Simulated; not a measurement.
AlP (zinc blende), {100} plane, cut in the gap of 1.38 Å between Al and P layers, slip along 1/2<110> (one of the two unlike <110> directions of this polar plane). One fault in a tilted cell, atoms relaxed along the normal alone, height held. The relaxation kept the symmetry of its start, so a lower minimum of less symmetry isn't excluded. Γ-centred 7×7×2 mesh, Fermi-Dirac smearing of 0.05 eV. On the geometry relaxed with PBE (plane waves, PAW), PBE's highest fault energy of the shifts 1/6, 1/3, 1/2 and 2/3 is 2.44 J/m². Scalar-relativistic, no spin-orbit coupling.

Task: What does r2SCAN give on the same geometry, and which way does PBE differ? What does the single point cost against one with a GGA (PBEsol)?

Result: 2.81 J/m²: PBE lies below it by 13 %. The others differ from it by -13 % (LDA), -16 % (PBEsol). A single point costs roughly 3 times PBEsol's. r2SCAN is a yardstick, not the exact value, and runs at PBE's lattice, where the bulk stands at -3.4 GPa in LDA, -1.7 GPa in PBEsol, -1.4 GPa in r2SCAN.
